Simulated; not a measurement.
Consider the energy of configuration A over configuration B. The value is E(A) − E(B).

Cell A: a sheet of composition Al18WH7N18 laid out as a (111) plane of AlN (zinc blende, F-43m), 44 atoms, hexagonal cell of 9.34 Å (75.6 Å²), symmetry P1, 6.4 Å thick under 15 Å of vacuum, in-plane vectors held at the crystal's; planes from bottom to top: H7 | Al9N9 × 2 | W, its two faces unlike (dipole correction applied); added, foreign or displaced atoms, above the top plane and below the bottom plane and within the planes: two times NH bound through N to 3 Al at 1.90–1.94 Å; NH bound through N to 3 Al at 1.92–1.94 Å; NH bound through N to 3 Al at 1.91–1.93 Å; N bound to 4 Al at 1.83–2.06 Å; NH bound through N to 3 Al at 1.91–1.94 Å; NH bound through N to 3 Al at 1.89–1.94 Å and others; a model cell; spin state with PBE: net moment 1.0 μB a cell, k-point mesh 3×3×1.
```
CELL_PARAMETERS angstrom
      9.34049     0.00000     0.00000
     -4.67025     8.08911     0.00000
      0.00000     0.00000    21.81519
ATOMIC_POSITIONS crystal
  N  0.99973 0.99813 0.41434
  Al 0.11420 0.22042 0.44711
  N  0.12330 0.22843 0.53341
  Al 0.98405 0.00274 0.56085
  N  0.99927 0.33006 0.41817
  Al 0.10148 0.55154 0.44959
  N  0.10291 0.55343 0.53697
  Al 0.99017 0.32036 0.55904
  N  0.99998 0.66278 0.41073
  Al 0.09566 0.87582 0.44826
  N  0.09572 0.88406 0.53787
  Al 0.96083 0.65183 0.56591
  N  0.32136 0.98680 0.43632
  Al 0.44885 0.21890 0.43741
  N  0.44720 0.22760 0.52601
  Al 0.32905 0.00066 0.53077
  N  0.32702 0.32546 0.41002
  Al 0.44043 0.54991 0.43570
  N  0.44367 0.56081 0.51972
  Al 0.37270 0.35888 0.56547
  N  0.32242 0.66070 0.41492
  Al 0.44149 0.88204 0.44587
  N  0.44998 0.88665 0.53580
  Al 0.33471 0.65879 0.56056
  N  0.65791 0.99387 0.41068
  Al 0.76600 0.22291 0.43750
  N  0.77422 0.22209 0.52464
  Al 0.68227 0.00555 0.55735
  N  0.65718 0.32076 0.40406
  Al 0.76578 0.53832 0.42670
  N  0.77794 0.56088 0.51016
  Al 0.67116 0.34839 0.55263
  N  0.65947 0.66344 0.40105
  Al 0.77173 0.88268 0.43470
  N  0.77482 0.88800 0.51936
  Al 0.66824 0.66451 0.55030
  H  0.02240 0.00616 0.36797
  H  0.01153 0.34114 0.37122
  H  0.03580 0.68043 0.36550
  H  0.32045 0.31641 0.36303
  H  0.30887 0.67106 0.36859
  H  0.64178 0.99750 0.36418
  H  0.65118 0.66539 0.35408
  W  0.69065 0.52482 0.64651
```

Cell B: a sheet of composition Al18WH7N18 laid out as a (111) plane of AlN (zinc blende, F-43m), 44 atoms, hexagonal cell of 9.34 Å (75.6 Å²), symmetry P1, 6.4 Å thick under 15 Å of vacuum, in-plane vectors held at the crystal's; planes from bottom to top: H7 | Al9N9 × 2 | W, its two faces unlike (dipole correction applied); added, foreign or displaced atoms, above the top plane and below the bottom plane and within the planes: two times NH bound through N to 3 Al at 1.91–1.93 Å; two times NH bound through N to 3 Al at 1.91 Å; N bound to 4 Al at 1.83–2.15 Å; NH bound through N to 3 Al at 1.90–1.93 Å; NH bound through N to 3 Al at 1.92–1.94 Å; NH bound through N to 3 Al at 1.90–1.92 Å and others; a model cell; partly filled levels (a metallic host or states in the gap) with PBE; spin state with PBE: net moment 1.1 μB a cell, k-point mesh 3×3×1.
```yaml
crystal:
  lattice:
    - [9.34049, 0.00000, 0.00000]
    - [-4.67025, 8.08911, 0.00000]
    - [0.00000, 0.00000, 21.82911]
  atoms:
    - { symbol: N, position: [0.99991, 0.00134, 0.41409] }
    - { symbol: Al, position: [0.11460, 0.22415, 0.44553] }
    - { symbol: N, position: [0.11282, 0.22356, 0.53125] }
    - { symbol: Al, position: [0.99340, 0.99902, 0.55954] }
    - { symbol: N, position: [0.99979, 0.32968, 0.41352] }
    - { symbol: Al, position: [0.11284, 0.55708, 0.43698] }
    - { symbol: N, position: [0.11594, 0.56093, 0.52134] }
    - { symbol: Al, position: [0.01168, 0.34869, 0.56430] }
    - { symbol: N, position: [0.99749, 0.66686, 0.41031] }
    - { symbol: Al, position: [0.10556, 0.88504, 0.44334] }
    - { symbol: N, position: [0.10102, 0.88170, 0.53241] }
    - { symbol: Al, position: [0.99925, 0.65614, 0.56125] }
    - { symbol: N, position: [0.32916, 0.99890, 0.43177] }
    - { symbol: Al, position: [0.44288, 0.22451, 0.44220] }
    - { symbol: N, position: [0.43842, 0.22645, 0.53382] }
    - { symbol: Al, position: [0.33185, 0.99832, 0.53032] }
    - { symbol: N, position: [0.32854, 0.32654, 0.40675] }
    - { symbol: Al, position: [0.44464, 0.55470, 0.42811] }
    - { symbol: N, position: [0.44602, 0.55418, 0.51040] }
    - { symbol: Al, position: [0.34243, 0.35659, 0.56237] }
    - { symbol: N, position: [0.33272, 0.67014, 0.40311] }
    - { symbol: Al, position: [0.44418, 0.88761, 0.44005] }
    - { symbol: N, position: [0.44939, 0.88616, 0.52718] }
    - { symbol: Al, position: [0.34048, 0.65889, 0.55467] }
    - { symbol: N, position: [0.66789, 0.99952, 0.41235] }
    - { symbol: Al, position: [0.77952, 0.21800, 0.44619] }
    - { symbol: N, position: [0.78208, 0.21442, 0.53473] }
    - { symbol: Al, position: [0.66442, 0.98332, 0.56338] }
    - { symbol: N, position: [0.66834, 0.33149, 0.43404] }
    - { symbol: Al, position: [0.77693, 0.55682, 0.44208] }
    - { symbol: N, position: [0.78178, 0.56546, 0.52964] }
    - { symbol: Al, position: [0.66826, 0.33453, 0.53327] }
    - { symbol: N, position: [0.67233, 0.66816, 0.40476] }
    - { symbol: Al, position: [0.77544, 0.88480, 0.44074] }
    - { symbol: N, position: [0.77786, 0.88406, 0.52537] }
    - { symbol: Al, position: [0.64995, 0.65960, 0.55933] }
    - { symbol: H, position: [0.00770, 0.00645, 0.36696] }
    - { symbol: H, position: [0.99246, 0.31682, 0.36657] }
    - { symbol: H, position: [0.99479, 0.67324, 0.36329] }
    - { symbol: H, position: [0.31319, 0.29844, 0.36080] }
    - { symbol: H, position: [0.32899, 0.68462, 0.35648] }
    - { symbol: H, position: [0.67134, 0.00792, 0.36530] }
    - { symbol: H, position: [0.69391, 0.67705, 0.35829] }
    - { symbol: W, position: [0.44225, 0.58031, 0.65034] }
```

Computed with an electronic-structure code (plane waves, PAW), the program's default PAW set, cutoff 420 eV. The structures are at rest with PBE, within the held lattices; other levels are single points on them. HSE06 runs on coarser k-point meshes, mended by the PBE difference between the two meshes. Neutral cells; Fermi-Dirac smearing of at most 0.05 eV in the solids, energies taken to zero width. The lattices are those relaxed with PBE or held as stated, so at other levels the solids can be strained, which adds to the spread. Larger cells are relaxed from a start prepared with the learned potential CHGNet, on a coarser mesh till forces fall under 0.03 eV/Å, which some starts already meet. A dispersion term (D3(BJ), or D4 for r2SCAN) was computed beside these levels and is taken off wherever the name lacks it. Nuclei at rest; no vibrational terms. The structures are the rest points that the relaxations reached, not proven lowest. The runs are scalar-relativistic, without spin-orbit coupling. No Hubbard U is applied. No search over spin orders was made beyond those shown. No correction for cell size.

What value does PBE give?

0.24 eV for A less B, so B lies lower.

How does the value move with the functional?


| Level | value (eV) | less PBE |
|---|---|---|
| HSE06 | 0.46 | 0.22 |

The levels span 0.22 eV, from PBE (0.24) to HSE06 (0.46).

The program is a code for electronic structure.
